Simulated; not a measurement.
## Gaps and forces of random alloy of the polar orthorhombic (Pca2_1) HfO2-TiO2 line, x = 0.3125 (96 atoms) up the ladder of functionals

Aim: see how levels and forces of random alloy of the polar orthorhombic (Pca2_1) HfO2-TiO2 line, x = 0.3125 (96 atoms) change from semilocal to hybrid functionals, and at what cost.

Main program and level: unnamed code; Kohn-Sham DFT, PBE, PAW (set soft_2), plane waves.

Most raw output is cut from this account.

**1. Starting point**

The cell holds 96 atoms: 22 Hf, 64 O and 10 Ti. Cell: a = 10.375 Å, b = 9.942 Å, c = 10.001 Å, α = 90.0°, β = 90.0°, γ = 90.0°. It derives from HfO2 (polar orthorhombic (Pca2_1) HfO2-TiO2) and TiO2, repeated 2×2×2. Polar orthorhombic (Pca2_1) HfO2-TiO2: 96 atoms, 10 of 32 Hf sites given to Ti at random, cell and internal coordinates interpolated linearly between the end members (Vegard's rule); not relaxed, displaced by a Gaussian of 0.02 Å. Lattice constants are starting values near those of PBE.

Before any run, some limits are plain. The host structure and its lattice constant were typed by rule, without a check against the phase diagram. The Brillouin zone is sampled at Γ only, in a cell whose shortest periodic width is 10 Å. Spin–orbit coupling is left out, which matters for the levels of the heavy elements.

**2. Plane-wave single point**

This run is the reference for what follows, at a cutoff of 420 eV.

Input file input.yaml:

```yaml
crystal:
  lattice:
    - [10.37505, 0.0, 0.0]
    - [0.0, 9.94194, 0.0]
    - [0.0, 0.0, 10.001]
  atoms:
    - { symbol: Hf, position: [0.01863, 0.13127, 0.12894] }
    - { symbol: Hf, position: [0.48243, 0.36924, 0.3754] }
    - { symbol: Hf, position: [0.26886, 0.36597, 0.13064] }
    - { symbol: Hf, position: [0.23402, 0.13544, 0.37588] }
    - { symbol: O, position: [0.17938, 0.03023, 0.05527] }
    - { symbol: O, position: [0.31788, 0.46865, 0.30124] }
    - { symbol: O, position: [0.43008, 0.47017, 0.0508] }
    - { symbol: O, position: [0.07221, 0.03281, 0.304] }
    - { symbol: O, position: [0.36524, 0.23062, 0.00425] }
    - { symbol: O, position: [0.1347, 0.26746, 0.25556] }
    - { symbol: O, position: [0.11217, 0.2672, 0.00313] }
    - { symbol: O, position: [0.38487, 0.23065, 0.25447] }
    - { symbol: Ti, position: [0.01335, 0.13297, 0.63332] }
    - { symbol: Ti, position: [0.48593, 0.36711, 0.87822] }
    - { symbol: Ti, position: [0.26406, 0.3709, 0.6301] }
    - { symbol: Ti, position: [0.23327, 0.13288, 0.8842] }
    - { symbol: O, position: [0.18023, 0.03224, 0.5536] }
    - { symbol: O, position: [0.31932, 0.4667, 0.8023] }
    - { symbol: O, position: [0.4296, 0.47018, 0.55468] }
    - { symbol: O, position: [0.07179, 0.03157, 0.80477] }
    - { symbol: O, position: [0.36205, 0.23452, 0.50553] }
    - { symbol: O, position: [0.13593, 0.26898, 0.75435] }
    - { symbol: O, position: [0.11568, 0.27106, 0.50887] }
    - { symbol: O, position: [0.38381, 0.22909, 0.75349] }
    - { symbol: Hf, position: [0.01581, 0.63426, 0.13063] }
    - { symbol: Hf, position: [0.4806, 0.86688, 0.38166] }
    - { symbol: Ti, position: [0.26594, 0.86903, 0.12956] }
    - { symbol: Hf, position: [0.23411, 0.63288, 0.38082] }
    - { symbol: O, position: [0.18038, 0.53124, 0.05166] }
    - { symbol: O, position: [0.32073, 0.96925, 0.30526] }
    - { symbol: O, position: [0.43231, 0.96937, 0.05225] }
    - { symbol: O, position: [0.06877, 0.53185, 0.30315] }
    - { symbol: O, position: [0.36284, 0.73209, 0.00326] }
    - { symbol: O, position: [0.13785, 0.7671, 0.25695] }
    - { symbol: O, position: [0.11428, 0.76919, 0.00231] }
    - { symbol: O, position: [0.38683, 0.73349, 0.25259] }
    - { symbol: Ti, position: [0.01499, 0.63257, 0.62725] }
    - { symbol: Ti, position: [0.48511, 0.8692, 0.87828] }
    - { symbol: Hf, position: [0.26618, 0.86486, 0.62992] }
    - { symbol: Hf, position: [0.23139, 0.63476, 0.88082] }
    - { symbol: O, position: [0.17995, 0.52944, 0.55555] }
    - { symbol: O, position: [0.32379, 0.96526, 0.80547] }
    - { symbol: O, position: [0.43314, 0.96968, 0.5506] }
    - { symbol: O, position: [0.07166, 0.53064, 0.80179] }
    - { symbol: O, position: [0.36113, 0.73311, 0.50609] }
    - { symbol: O, position: [0.1353, 0.76905, 0.75221] }
    - { symbol: O, position: [0.11505, 0.76809, 0.50413] }
    - { symbol: O, position: [0.3863, 0.73375, 0.756] }
    - { symbol: Hf, position: [0.51652, 0.13278, 0.13016] }
    - { symbol: Hf, position: [0.98569, 0.36797, 0.38136] }
    - { symbol: Hf, position: [0.7649, 0.3626, 0.13208] }
    - { symbol: Hf, position: [0.73872, 0.13339, 0.3798] }
    - { symbol: O, position: [0.67974, 0.03076, 0.05303] }
    - { symbol: O, position: [0.81784, 0.46796, 0.30101] }
    - { symbol: O, position: [0.93048, 0.4684, 0.05399] }
    - { symbol: O, position: [0.56966, 0.03298, 0.30343] }
    - { symbol: O, position: [0.86772, 0.22819, 0.00321] }
    - { symbol: O, position: [0.63824, 0.27309, 0.254] }
    - { symbol: O, position: [0.61358, 0.26754, 0.00716] }
    - { symbol: O, position: [0.88595, 0.23337, 0.25386] }
    - { symbol: Ti, position: [0.51305, 0.13313, 0.63101] }
    - { symbol: Hf, position: [0.98699, 0.36728, 0.87877] }
    - { symbol: Hf, position: [0.76658, 0.36798, 0.63056] }
    - { symbol: Hf, position: [0.73436, 0.13483, 0.88074] }
    - { symbol: O, position: [0.68367, 0.03324, 0.55432] }
    - { symbol: O, position: [0.81686, 0.47021, 0.80384] }
    - { symbol: O, position: [0.93156, 0.4711, 0.5522] }
    - { symbol: O, position: [0.57159, 0.02987, 0.80691] }
    - { symbol: O, position: [0.86093, 0.22846, 0.5012] }
    - { symbol: O, position: [0.63478, 0.26575, 0.75841] }
    - { symbol: O, position: [0.61287, 0.2653, 0.50673] }
    - { symbol: O, position: [0.88537, 0.22951, 0.75625] }
    - { symbol: Hf, position: [0.5167, 0.63163, 0.13281] }
    - { symbol: Hf, position: [0.98475, 0.87075, 0.38101] }
    - { symbol: Hf, position: [0.7685, 0.86772, 0.12756] }
    - { symbol: Ti, position: [0.73922, 0.6314, 0.3796] }
    - { symbol: O, position: [0.67865, 0.53059, 0.05349] }
    - { symbol: O, position: [0.82039, 0.97033, 0.30658] }
    [... 12 atom lines left out ...]
    - { symbol: O, position: [0.93161, 0.9721, 0.55452] }
    - { symbol: O, position: [0.57171, 0.52924, 0.80126] }
    - { symbol: O, position: [0.86072, 0.73448, 0.50399] }
    - { symbol: O, position: [0.6392, 0.76643, 0.75363] }
    - { symbol: O, position: [0.61368, 0.76985, 0.50462] }
    - { symbol: O, position: [0.88691, 0.73203, 0.75485] }
kpoints:
  mp_grid: { grid: [1, 1, 1] }
hamiltonian:
  xc: pbe
scf:
  occupations: { method: gaussian, width: 0.025 }
output:
  forces: true
  stress: true
  populations: true
  dos:
    method: { smearing: { sigma: 0.08 } }
    de: 0.1
    projected: { site_lists: { Hf: [Hf], O: [O], Ti: [Ti] } }
  eigenvalues: true
  write_density: true
  write_potential: true
  volumetric_format: npy
```

The run is started by

```console
$ dft run input.yaml --threads 4 --pin off --max-ram 8192MiB --backend cpu --events-out ev --progress --plain --runs-dir out
```

It took 14 s on 4 threads of AMD EPYC 9B45 (Zen 5), shared host; peak memory 2 GiB.

The run gave:

- free energy: -407332.5198 eV
- free energy per atom: -4243.0471 eV/atom
- SCF cycles: 11
- pressure: 4.791 GPa
- r.m.s. force component: 0.7451 eV/Å
- longest force: 2.453 eV/Å
- Fermi energy: 14.66 eV
- gap (highest filled to lowest empty level): 2.051 eV
- spilling of the projection: 0.002698

The r.m.s. force component of 0.75 eV/Å and the pressure of 4.8 GPa set the scale for the differences below.

**3. Functional HSE06**

HSE06 mixes in a quarter of exact exchange at short range, which counters self-interaction, at a higher cost.

This step: Kohn-Sham DFT, HSE06, PAW (set soft_2), plane waves.

input.yaml, as its differences from that of step 2:

```diff
@@ -10,3 +10,3 @@
 hamiltonian:
-  xc: pbe
+  xc: hse06
 scf:
@@ -22,4 +22 @@
   eigenvalues: true
-  write_density: true
-  write_potential: true
-  volumetric_format: npy
```

The job ended after 4 min (4 threads; peak memory 5 GiB).

The program notes that the exchange threshold is loose for the stress and the SCF threshold is loose for the stress.

Forces differ from the reference by 92 meV/Å r.m.s., 12 % of their size; the pressure by -6.8 GPa and the gap by +1.5 eV. It took 4 min and 28 cycles; the reference's time can't be set against it, since the two runs asked for unlike analyses.

Read from the output:

```yaml
free_energy: -407327.9596 eV
free_energy_per_atom: -4242.9996 eV/atom
scf_cycles: 28
pressure: -2.052 GPa
r_m_s_force_component: 0.8078 eV/Å
longest_force: 2.688 eV/Å
fermi_energy: 14.37 eV
spacing_of_highest_filled_and_lowest_empty_level: 3.563 eV
spilling_of_the_projection: 0.003127
```

Length of the force by element and coordination:

```csv
element,coordination,atoms,mean length of the force (eV/Å),spread,least,most
Hf,all,22,1.23,0.597,0.507,2.24
O,all,64,1.31,0.650,0.145,2.69
O,3,32,1.40,0.741,0.145,2.69
O,4,32,1.21,0.527,0.263,2.49
Ti,all,10,0.999,0.259,0.470,1.29
```

Löwdin charges by element and coordination (they lack the spilled electrons, 0.035 e an atom on average):

```
element  coordination  atoms  mean charge (e)  spread   least    most
     Hf           all     22             1.53  0.0083    1.52    1.55
      O           all     64           -0.728  0.0103  -0.750  -0.705
      O             3     32           -0.726  0.0094  -0.746  -0.707
      O             4     32           -0.731  0.0108  -0.750  -0.705
     Ti           all     10             1.62  0.0057    1.61    1.63
```

Density of states as counts of states in windows of 1 eV (from the Fermi level), total and the larger projections:

```csv
from (eV),to (eV),total,O p,Hf d,Ti d
-10,-9,0.0,0.0,0.0,0.0
-9,-8,0.2,0.2,0.1,0.0
-8,-7,27.0,19.6,4.5,1.0
-7,-6,76.0,55.3,12.6,4.9
-6,-5,59.3,45.9,6.0,3.5
-5,-4,72.1,60.7,4.7,3.3
-4,-3,71.2,61.5,4.3,3.2
-3,-2,68.9,63.1,2.2,1.9
-2,-1,9.2,8.9,0.1,0.1
-1,1,0.0,0.0,0.0,0.0
1,2,8.0,0.6,0.2,7.1
2,3,44.0,4.7,1.5,36.5
3,4,35.3,5.7,3.1,23.9
4,5,22.6,3.8,9.5,8.0
```

The curve was stored every 0.10 eV, coarse against its broadening of 0.08 eV, so these counts are rough.

Between -26 and -10 eV lie 436 more states.

The stored curve holds about 820 of the 1076 electrons; the rest, give or take the few that broadening carries across the Fermi level, lie in deeper levels below its range.

The levels nearest the highest filled one (over half full), pooled over k-points and spins:

```csv
level less the highest filled one (eV),occupation
-0.316,2
-0.222,2
-0.179,2
-0.113,2
-0.085,2
0,2
3.56,0
3.64,0
3.71,0
3.75,0
3.77,0
3.82,0
```

**4. Functional r2SCAN (500 eV)**

The meta-GGA r2SCAN uses the kinetic energy density as well as the density and its gradient. Besides, the cutoff goes from 420 to 500 eV.

This step: Kohn-Sham DFT, r2SCAN, PAW (set soft_2), plane waves.

input.yaml, as its differences from that of step 3:

```diff
@@ -10,3 +10,3 @@
 hamiltonian:
-  xc: hse06
+  xc: r2scan
 scf:
```

It took 26 s on 4 threads; peak memory 3.6 GiB; 98 s of CPU time.

Forces differ from the reference by 34 meV/Å r.m.s., 4.5 % of their size; the pressure by -5.8 GPa and the gap by +0.31 eV. It took 26 s and 12 cycles; the reference's time can't be set against it, since the two runs asked for unlike analyses.

**5. Functional LDA**

LDA has no gradient correction and tends to overbind.

This step: Kohn-Sham DFT, LDA, PAW (set soft_2), plane waves.

input.yaml, as its differences from that of step 4:

```diff
@@ -10,3 +10,3 @@
 hamiltonian:
-  xc: r2scan
+  xc: lda
 scf:
```

Run time: 13 s. Hardware: 4 threads; peak memory 1.9 GiB; 48 s of CPU time.

Forces differ from the reference by 71 meV/Å r.m.s., 9.6 % of their size; the pressure by -14 GPa and the gap by -0.069 eV.

**6. Functional PBEsol**

PBEsol restores the gradient expansion of exchange for slowly varying densities and usually gives shorter bonds in solids than PBE.

This step: Kohn-Sham DFT, PBEsol, PAW (set soft_2), plane waves.

input.yaml, as its differences from that of step 5:

```diff
@@ -10,3 +10,3 @@
 hamiltonian:
-  xc: lda
+  xc: pbesol
 scf:
```

The job ended after 13 s (4 threads; peak memory 2 GiB; 48 s of CPU time).

Forces differ from the reference by 39 meV/Å r.m.s., 5.2 % of their size; the pressure by -7.8 GPa and the gap by -0.019 eV.

**7. Other settings**

Changed here: hamiltonian.hubbard.double_counting = "fll" and hamiltonian.hubbard.sites = [{"species": "Ti", "l": "d", "u_eff": 1.0}].

This step: Kohn-Sham DFT, PBE+U, PAW (set soft_2), plane waves.

input.yaml, the sections that differ from step 6:

```yaml
hamiltonian:
  xc: pbe
  hubbard: { sites: [{ species: Ti, l: d, u_eff: 1.0 }], double_counting: fll }
output:
  forces: true
  stress: true
  populations: intrinsic
  dos:
    method: { smearing: { sigma: 0.1 } }
    de: 0.1
    projected: { site_lists: { Hf: [Hf], O: [O], Ti: [Ti] } }
  eigenvalues: true
# crystal, kpoints, scf: as in step 6
```

Run time: 18 s. Hardware: 4 threads; peak memory 2.1 GiB.

Forces differ from the reference by 16 meV/Å r.m.s., 2.1 % of their size; the pressure by +0.21 GPa and the gap by +0.10 eV.

**8. Cost against change**

Each row is set against the plane-wave reference (Kohn-Sham DFT, PBE, PAW (set soft_2), plane waves; r.m.s. force component 0.745 eV/Å). Times are for 4 threads of AMD EPYC 9B45 (Zen 5), shared host. The reference's time includes grids, which some other runs skip.

```csv
run,"Δ force, r.m.s. (meV/Å)",share of r.m.s. force (%),Δ pressure (GPa),Δ gap (eV),cycles,time,host memory (GiB)
reference,-,-,-,-,11,14 s,2.0
functional HSE06,92.4,12.4,-6.84,1.51,28,4 min,5.0
functional r2SCAN (500 eV),33.7,4.52,-5.81,0.314,12,26 s,3.6
functional LDA,71.5,9.59,-14.3,-0.0686,12,13 s,1.9
functional PBEsol,39.0,5.23,-7.81,-0.0189,12,13 s,2.0
"hamiltonian.hubbard.double_counting = "fll" and hamiltonian.hubbard.sites = [{"species": "Ti", "l": "d", "u_eff": 1.0}]",15.9,2.14,0.206,0.101,16,18 s,2.1
```

**9. The reference in detail**

The comparisons rest on this run, so its electronic structure is set out here.

Neighbours are counted within 2.82 Å (O-Hf), 2.68 Å (O-Ti).

Length of the force by element and coordination:

```
element  coordination  atoms  mean length of the force (eV/Å)  spread  least  most
     Hf           all     22                             1.20   0.573  0.505  2.12
      O           all     64                             1.19   0.582  0.138  2.45
      O             3     32                             1.28   0.663  0.220  2.45
      O             4     32                             1.10   0.471  0.138  2.37
     Ti           all     10                            0.894   0.255  0.422  1.34
```

Löwdin charges by element and coordination (they lack the spilled electrons, 0.030 e an atom on average):

| element | coordination | atoms | mean charge (e) | spread | least | most |
| --- | --- | --- | --- | --- | --- | --- |
| Hf | all | 22 | 1.40 | 0.0077 | 1.39 | 1.41 |
| O | all | 64 | -0.658 | 0.0087 | -0.674 | -0.641 |
| O | 3 | 32 | -0.655 | 0.0091 | -0.674 | -0.641 |
| O | 4 | 32 | -0.661 | 0.0072 | -0.674 | -0.642 |
| Ti | all | 10 | 1.43 | 0.0052 | 1.42 | 1.43 |

States in the cell by windows of 1 eV, zero at the Fermi level; the larger projections on atomic orbitals stand beside the total:

| from (eV) | to (eV) | total | O p | Hf d | Ti d | Hf f |
| --- | --- | --- | --- | --- | --- | --- |
| -14 | -12 | 0.0 | 0.0 | 0.0 | 0.0 | 0.0 |
| -12 | -11 | 257.0 | 1.1 | 0.1 | 0.0 | 255.4 |
| -11 | -10 | 51.0 | 0.2 | 0.0 | 0.0 | 50.6 |
| -10 | -7 | 0.0 | 0.0 | 0.0 | 0.0 | 0.0 |
| -7 | -6 | 22.3 | 15.7 | 4.1 | 0.8 | 0.1 |
| -6 | -5 | 77.2 | 55.0 | 13.8 | 5.0 | 0.2 |
| -5 | -4 | 64.4 | 48.8 | 7.0 | 4.3 | 0.3 |
| -4 | -3 | 77.1 | 64.0 | 5.5 | 4.0 | 0.3 |
| -3 | -2 | 78.3 | 67.3 | 4.8 | 3.8 | 0.3 |
| -2 | -1 | 63.7 | 58.4 | 2.0 | 1.9 | 0.2 |
| -1 | 0 | 1.1 | 1.0 | 0.0 | 0.0 | 0.0 |
| 0 | 1 | 0.5 | 0.0 | 0.0 | 0.4 | 0.0 |
| 1 | 2 | 43.1 | 5.0 | 1.3 | 35.7 | 0.0 |
| 2 | 3 | 33.3 | 5.6 | 2.5 | 23.0 | 0.0 |
| 3 | 4 | 31.3 | 5.8 | 9.4 | 14.2 | 0.0 |
| 4 | 5 | 46.4 | 6.8 | 34.9 | 2.2 | 0.0 |

The curve was stored every 0.100 eV, coarse against its broadening of 0.08 eV, so these counts are rough.

Between -26 and -14 eV lie 128 more states.

The stored curve holds about 820 of the 1076 electrons; the rest, give or take the few that broadening carries across the Fermi level, lie in deeper levels below its range.

The levels nearest the highest filled one (over half full), pooled over k-points and spins:

```
level less the highest filled one (eV)  occupation
                                -0.298           2
                                -0.209           2
                                -0.185           2
                                -0.109           2
                               -0.0936           2
                                     0           2
                                  2.05           0
                                  2.11           0
                                  2.19           0
                                  2.23           0
                                  2.24           0
                                  2.29           0
```

Valence density in the ac plane at fractional y = 0.131, with atoms of Hf and Ti within 0.2 Å of it. It is the smooth field of the valence electrons, not physical close to the nuclei.

Values in e/Å³, 13 rows by 16 columns, each cell a mean:
```
 0  0  0  2  2  0  0  0  0  0  1  4  3  0  0  0
 0  0  1  7  5  0  0  0  0  0  2 19 15  1  0  0
 0  0  0  1  1  0  0  0  0  0  0  3  2  0  0  0
 1  0  0  0  0  0  0  1  1  0  0  0  0  0  0  1
 8  2  0  0  0  0  0  3  8  2  0  0  0  0  0  3
 3  1  0  0  0  0  0  1  3  1  0  0  0  0  0  1
 0  0  0  1  0  0  0  0  0  0  0  1  1  0  0  0
 0  0  1 13 10  1  0  0  0  0  1 13 12  1  0  0
 0  0  1 13 10  1  0  0  0  0  1 11 10  1  0  0
 0  0  0  0  0  0  0  0  0  0  0  0  0  0  0  0
11  3  0  0  0  0  0  4 11  2  0  0  0  0  0  3
21  5  0  0  0  0  0  6 20  4  0  0  0  0  0  6
 1  0  0  0  0  0  0  0  1  0  0  0  0  0  0  0
```
Columns run along a (10.4 Å), rows up along c (10.0 Å). Atoms in or near the plane, at fractional coordinates: Hf at (0.02, 0.13), Hf at (0.23, 0.38), Ti at (0.01, 0.63), Ti at (0.23, 0.88), Hf at (0.52, 0.13), Hf at (0.74, 0.38), Ti at (0.51, 0.63), Hf at (0.73, 0.88).

(Part 1 of 2 ends here.)

[Logs are printed without paths, hosts, clocks, repeated set-up lines and the standing remarks that a program may print on its own settings, such as how far it seeks lower states.]

[Hosts, paths, dates, database ids (printed as entryN), source tags and the programs' standing remarks are cut or masked in the printed files.]
